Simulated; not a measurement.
SiF-, multiplicity 3 (lowest of 2S+1 = 1, 3, 5 at CCSD(T)/def2-TZVPP on PBE0 minima; our sources give no spin for the ground state, which may be another), most abundant isotopes (18.9984 and 27.9769 u). Constants from fifth-degree fits in 1/R to seven points on the lowest solution found; no spin–orbit coupling, no relativity up to Kr; ω_e x_e and α_e move by some per cent with the fit.

Correlated levels freeze the cores. CBS: X⁻³ extrapolation of the correlation energy, Hartree–Fock from the larger set.

Run with an electronic-structure code (Gaussian basis) for Hartree–Fock, density functionals and correlated methods. Each number belongs to the level named beside it.

```
level                                          r_e (Å)  ω_e (cm⁻¹)  ω_e x_e (cm⁻¹)  α_e (cm⁻¹)
---------------------------------------------  -------  ----------  --------------  ----------
PBE/def2-TZVPP                                  1.7264       623.9            4.85     0.00558
CCSD(T)/CBS(aug-cc-pV(T+d)Z, aug-cc-pV(Q+d)Z)   1.6840       675.0            5.30     0.00584
```

**Question.** Derive the rotational constants, the centrifugal constant, the fundamental, the zero-point energy and the force constant.

**Answer.** 
μ = 11.31481 u.
- PBE/def2-TZVPP: B_e = 16.8576/(μ r_e²) = 0.49990 cm⁻¹; B₀ = B_e − α_e/2 = 0.49711 cm⁻¹; D = 4B_e³/ω_e² = 1.28e-06 cm⁻¹; fundamental ω_e − 2ω_e x_e = 614 cm⁻¹; zero-point energy ω_e/2 − ω_e x_e/4 = 311 cm⁻¹; k = μ(2πcω_e)² = 260 N/m
- CCSD(T)/CBS(aug-cc-pV(T+d)Z, aug-cc-pV(Q+d)Z): B_e = 16.8576/(μ r_e²) = 0.52537 cm⁻¹; B₀ = B_e − α_e/2 = 0.52245 cm⁻¹; D = 4B_e³/ω_e² = 1.27e-06 cm⁻¹; fundamental ω_e − 2ω_e x_e = 664 cm⁻¹; zero-point energy ω_e/2 − ω_e x_e/4 = 336 cm⁻¹; k = μ(2πcω_e)² = 304 N/m

The program is a quantum-chemistry and plane-wave code.
